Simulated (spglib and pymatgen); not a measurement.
This cell was written in a non-standard basis with a shifted origin.

```yaml
crystal:
  lattice:
    - [4.97801, -8.62217, 0.00000]
    - [4.97801, 8.62217, 6.39637]
    - [0.00000, 0.00000, 6.39637]
  atoms:
    - { symbol: Ni, position: [0.94240, 0.93789, 0.16555] }
    - { symbol: Ni, position: [0.13061, 0.31431, 0.28913] }
    - { symbol: Ni, position: [0.50703, 0.93789, 0.16555] }
    - { symbol: Ni, position: [0.50703, 0.50252, 0.60092] }
    - { symbol: Ni, position: [0.69524, 0.31431, 0.28913] }
    - { symbol: Ni, position: [0.13061, 0.74968, 0.85376] }
    - { symbol: Pr, position: [0.24048, 0.58693, 0.26229] }
    - { symbol: Pr, position: [0.85799, 0.58693, 0.26229] }
    - { symbol: Pr, position: [0.77965, 0.66527, 0.68395] }
    - { symbol: Pr, position: [0.77965, 0.04776, 0.30146] }
    - { symbol: Pr, position: [0.19348, 0.87542, 0.28829] }
    - { symbol: Pr, position: [0.85799, 0.20444, 0.64478] }
    - { symbol: Pr, position: [0.65215, 0.79277, 0.08472] }
    - { symbol: Pr, position: [0.44416, 0.00076, 0.66295] }
    - { symbol: Pr, position: [0.19348, 0.25144, 0.91227] }
    - { symbol: Pr, position: [0.98548, 0.45944, 0.91805] }
    - { symbol: Pr, position: [0.44416, 0.37678, 0.28693] }
    - { symbol: Pr, position: [0.56950, 0.25144, 0.91227] }
    - { symbol: Pr, position: [0.06814, 0.00076, 0.66295] }
    - { symbol: Pr, position: [0.39716, 0.66527, 0.68395] }
```

**Question.** What is the symmetry of this crystal? Give space group, standard cell and sites.

**Answer.** Hexagonal, point group 6mm, Pearson symbol hP20; the primitive cell holds 20 atoms. Sites, in one of the equivalent choices of origin:

Space group P6₃mc (No. 186); a = 9.956 Å, b = 9.956 Å, c = 6.396 Å, α = 90.00°, β = 90.00°, γ = 120.00°

| atom | site | symmetry | x | y | z |
|---|---|---|---|---|---|
| Pr | 2b | 3m. | 0.3333 | 0.6667 | 0.4641 |
| Pr | 6c | .m. | 0.1253 | 0.2507 | 0.2504 |
| Pr | 6c | .m. | 0.5392 | 0.0783 | 0.4359 |
| Ni | 6c | .m. | 0.3764 | 0.1882 | 0.1901 |

Structure: Materials Project mp-1189469, relaxed with DFT. By spglib and pymatgen, symprec 0.01 Å.
